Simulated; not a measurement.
Worked example: self-consistent single point of NaI (Fm-3m, 2 atoms in the cell) in the unnamed code.

Method of the run: PBE0 (plane waves, PAW; the unnamed code).

```yaml
crystal:
  lattice:
    - [0.00000, 3.21866, 3.21866]
    - [3.21866, 0.00000, 3.21866]
    - [3.21866, 3.21866, 0.00000]
  atoms:
    - { symbol: Na, position: [0.00000, 0.00000, 0.00000] }
    - { symbol: I, position: [0.50000, 0.50000, 0.50000] }
```

Reference input (self-consistent single point, DFT, PBE0, plane waves, default PAW files): basis.ecutwfc = 30.9 Ry; kpoints.mp_grid.grid = 6 6 6; hamiltonian.xc = pbe0; hamiltonian.pseudopotentials = {kind: paw}, with the files named one by one; scf.occupations.method = gaussian; scf.occupations.width = 0.0037 Ry. This run's input differs from it in these lines:

Input for the unnamed code:
```diff
@@ -12,3 +12,3 @@
 kpoints:
-  mp_grid: { grid: [6, 6, 6] }
+  mp_grid: { grid: [3, 3, 3] }
 hamiltonian:
```

Output, abridged:

```
   [... inner SCF lines left out ...]
SCF 1 stopped early in 2 iterations: F = -9001.832984 eV  dr2 = 2.51e-5
Functional: x = 0.75 pbe(κ = 0.804, μ = 0.2195149727645171) + 0.25 exact, c = pbe(β = 0.06672455060314922)
Exchange kernel: α = 0.2500, full range, Wigner–Seitz truncation, v(0) = 5130.8600 eV·Å³, q-mesh 3×3×3, nearest image of the exchange supercell L = 13.66 Å, …
SCF 2 stopped early in 5 iterations: F = -9006.105615 eV  dr2 = 7.24e-7
hybrid outer 1: dexx = +3.467e-3 eV, tail = 1.07e-5 eV
Exchange kernel: α = 0.2500, full range, Wigner–Seitz truncation, v(0) = 5130.8600 eV·Å³, q-mesh 3×3×3, nearest image of the exchange supercell L = 13.66 Å, …
SCF 3 converged in 3 iterations: F = -9006.105526 eV  dr2 = 8.43e-9
hybrid outer 2: dexx = +1.418e-7 eV, tail = 2.94e-8 eV, Δε = 3.18e-3 eV (about 2.30e-4 eV left of the loop's levels)
hybrid SCF converged: 2 outer / 8 inner (+2 warm-up), last move |dexx| = 1.42e-7 eV, tail = 2.94e-8 eV
Stability not checked (fock_operator)
Free energy (F): -9006.105526 eV
Frozen-core exchange: fock
Internal energy: -9006.105526 eV  (E = F + TS)
E sigma→0 (E₀):  -9006.105526 eV
Fermi energy:    4.838561 eV
--- Forces (eV/Å), atoms counted from 1 ---
  atom   1  Na     0.00000000    -0.00000000    -0.00000000
  atom   2  I      0.00000000     0.00000000     0.00000000
--- Stress (GPa, compression-positive) ---
        0.669272       0.000000       0.000000
       -0.000000       0.669272       0.000000
       -0.000000      -0.000000       0.669272
  P = ⅓ Tr σ = 0.6693 GPa (6.693 kbar)
  The stress holds the Pulay correction. Without it, at fixed plane waves, as pw.x and ABINIT print it: P = 0.6551 GPa
```

The run converged, with 10 iterations in all over 3 SCF loops. Against the reference run the free energy rises by 19.6 meV/atom, the pressure goes from 0.35 to 0.67 GPa and the gap on the mesh goes from 5.390 to 5.427 eV.

The starting cell comes from a database of computed structures (which also holds hypothetical and non-ambient phases and stackings), without a prior relaxation at this level. Spin-orbit coupling is off. The unnamed code's pressure includes its estimate of the finite-basis (Pulay) stress.
